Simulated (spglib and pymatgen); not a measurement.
An unreduced description of a crystal follows.

```yaml
crystal:
  lattice:
    - [1.87350, -7.14669, 9.12200]
    - [3.43251, 0.43815, -9.12200]
    - [6.76417, 0.00000, 0.00000]
  atoms:
    - { symbol: Ba, position: [0.75913, 0.20450, 0.52689] }
    - { symbol: Ba, position: [0.65553, 0.40530, 0.99189] }
    - { symbol: Ca, position: [0.42343, 0.50950, 0.77749] }
    - { symbol: Ca, position: [0.14413, 0.56970, 0.76839] }
    - { symbol: Ca, position: [0.99123, 0.10030, 0.74129] }
    - { symbol: Ca, position: [0.27053, 0.04010, 0.75039] }
    - { symbol: O, position: [0.19953, 0.70770, 0.00949] }
    - { symbol: O, position: [0.56153, 0.57420, 0.02529] }
    - { symbol: O, position: [0.31893, 0.14790, 0.01439] }
    - { symbol: O, position: [0.93633, 0.65760, 0.42449] }
    - { symbol: O, position: [0.09573, 0.46190, 0.50439] }
    - { symbol: O, position: [0.34433, 0.58800, 0.11539] }
    - { symbol: O, position: [0.21513, 0.90210, 0.50929] }
    - { symbol: O, position: [0.07033, 0.02180, 0.40339] }
    - { symbol: O, position: [0.33493, 0.37670, 0.52449] }
    - { symbol: O, position: [0.66063, 0.88600, 0.10209] }
    - { symbol: O, position: [0.94113, 0.80290, 0.99629] }
    - { symbol: O, position: [0.80703, 0.27870, 0.05679] }
    - { symbol: O, position: [0.75403, 0.72380, 0.41669] }
    - { symbol: O, position: [0.60763, 0.33110, 0.46199] }
    - { symbol: O, position: [0.47833, 0.95220, 0.09429] }
    - { symbol: O, position: [0.07973, 0.23310, 0.99429] }
    - { symbol: O, position: [0.47353, 0.80690, 0.52249] }
    - { symbol: O, position: [0.85313, 0.03560, 0.49349] }
    - { symbol: Si, position: [0.47103, 0.58840, 0.20589] }
    - { symbol: Si, position: [0.60983, 0.98310, 0.20329] }
    - { symbol: Si, position: [0.26693, 0.67000, 0.18689] }
    - { symbol: Si, position: [0.14773, 0.93980, 0.33189] }
    - { symbol: Si, position: [0.80483, 0.62670, 0.31549] }
    - { symbol: Si, position: [0.94363, 0.02140, 0.31289] }
```

Question: What is the symmetry of this crystal? Give space group, standard cell and sites.

Answer: Triclinic, point group -1, Pearson symbol aP30; the primitive cell holds 30 atoms. Sites, in one of the equivalent choices of origin:

Space group P-1 (No. 2); a = 6.7642 Å, b = 6.8652 Å, c = 9.7213 Å, α = 88.35°, β = 69.96°, γ = 77.74°

| atom | site | symmetry | x | y | z |
|---|---|---|---|---|---|
| Ba | 2i | 1 | 0.1671 | 0.9482 | 0.1522 |
| Ca | 2i | 1 | 0.2773 | 0.7161 | 0.4885 |
| Ca | 2i | 1 | 0.2262 | 0.4368 | 0.8280 |
| Si | 2i | 1 | 0.2926 | 0.4404 | 0.1945 |
| Si | 2i | 1 | 0.2300 | 0.2363 | 0.4802 |
| Si | 2i | 1 | 0.6221 | 0.0975 | 0.2243 |
| O | 2i | 1 | 0.4822 | 0.2290 | 0.1237 |
| O | 2i | 1 | 0.1529 | 0.5078 | 0.0894 |
| O | 2i | 1 | 0.4020 | 0.6116 | 0.2314 |
| O | 2i | 1 | 0.1391 | 0.3630 | 0.3539 |
| O | 2i | 1 | 0.0352 | 0.1458 | 0.5849 |
| O | 2i | 1 | 0.3369 | 0.3724 | 0.5558 |
| O | 2i | 1 | 0.7651 | 0.2338 | 0.2642 |
| O | 2i | 1 | 0.2288 | 0.0997 | 0.8741 |
| O | 2i | 1 | 0.4238 | 0.0467 | 0.3722 |

The structure is the DFT-relaxed one (GGA, GGA+U or r2SCAN) of Materials Project entry mp-18216. Analysis: spglib and pymatgen, 0.01 Å.
